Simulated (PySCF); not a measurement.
Isomers of C3H4O. All species are isolated molecules in the gas phase. One relaxed conformer stands for each flexible species; it need not be the lowest. Strings in code marks are SMILES.

The S1 excitation (TDA) from two functionals at the same geometries (M06-2X/def2-TZVP), both in PySCF: PBE-D3(BJ)/def2-TZVP and B3LYP-D3(BJ)/def2-TZVP. B3LYP has the VWN-RPA correlation part, as in Gaussian. Excitations are Tamm–Dancoff values on a coarser integration grid. The basis has no diffuse functions, so Rydberg states are missing or too high.

```
species                           PBE-D3(BJ)/def2-TZVP (eV)
--------------------------------  -------------------------
`C#CCO`                                                5.99
`C#COC`                                                6.12
`C=C1CO1`                                              6.32
`C=CC=O` (C–C–C–O torsion 180°)                        3.25
`O=C=CC`                                               3.57
`OC1=CC1` (H–O–C–C torsion 180°)                       5.34
```

Problem. What does B3LYP-D3(BJ)/def2-TZVP give for each?

Solution. 
- `C#CCO`: 6.27
- `C#COC`: 6.34
- `C=C1CO1`: 6.74
- `C=CC=O` (C–C–C–O torsion 180°): 3.68
- `O=C=CC`: 3.64
- `OC1=CC1` (H–O–C–C torsion 180°): 5.72
Over these rows, drawn at random from the members with no instability flagged (it was tested for open shells, ions and some series alone), PBE minus B3LYP-D3(BJ): mean -0.30 eV, from -0.43 eV to -0.08 eV.
